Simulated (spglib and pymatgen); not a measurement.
**Rb2LiScCl6: a form to analyse**

Given:

```
CELL_PARAMETERS angstrom
      0.00000     5.11618     5.11618
      5.11618     0.00000     5.11618
      5.11618     5.11618     0.00000
ATOMIC_POSITIONS crystal
  Rb 0.75000 0.75000 0.75000
  Rb 0.25000 0.25000 0.25000
  Li 0.50000 0.50000 0.50000
  Sc 0.00000 0.00000 0.00000
  Cl 0.75536 0.24464 0.24464
  Cl 0.24464 0.75536 0.75536
  Cl 0.24464 0.75536 0.24464
  Cl 0.75536 0.24464 0.75536
  Cl 0.24464 0.24464 0.75536
  Cl 0.75536 0.75536 0.24464
```

Find the space group, the conventional cell and the occupied Wyckoff positions.

Cubic, point group m-3m, Pearson symbol cF40; the primitive cell holds 10 atoms. Sites, in one of the equivalent choices of origin:

Space group Fm-3m (No. 225); a = b = c = 10.232 Å, α = β = γ = 90.00°

| atom | site | symmetry | x | y | z |
|---|---|---|---|---|---|
| Rb | 8c | -43m | 0.2500 | 0.2500 | 0.2500 |
| Li | 4b | m-3m | 0.5000 | 0.5000 | 0.5000 |
| Sc | 4a | m-3m | 0.0000 | 0.0000 | 0.0000 |
| Cl | 24e | 4m.m | 0.0000 | 0.0000 | 0.2446 |

Coordinates from mp-1113928 of the Materials Project (computed, not measured). Analysis: spglib and pymatgen, 0.01 Å.
